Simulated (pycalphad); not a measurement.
All values are pycalphad results on the COST 507 light-alloy database (1999) (1 atm), not direct measurements. The database dates from 1999; later assessments differ in places, in temperatures and in the compounds included. Phase fractions are per mole of atoms.

Give the equilibrium state of Al-2.68Zr (at.%) at 577 °C.

FCC_A1, fraction 0.894, with 0.04 Zr at.%; AL3ZR, fraction 0.106, with 25.0 Zr at.%.

Give the equilibrium state of Al-2.68Zr (at.%) at 1137 °C.


```
T = 1410.00 K, P = 101325 Pa, N = 1 mol of atoms
G = -78524 J/mol, H = 39965 J/mol, S = 84.03 J/(mol K)  (SER reference)
chemical potentials (J/mol): Al -75416, Zr -191376
phase             fraction      x(Al)      x(Zr)
LIQUID              0.9538     0.9840     0.0160
AL3ZR               0.0462     0.7500     0.2500
```

Database names, with the compositions (at.%) that they take in these runs: AL3ZR: Al 75 Zr 25. FCC_A1 is fcc.
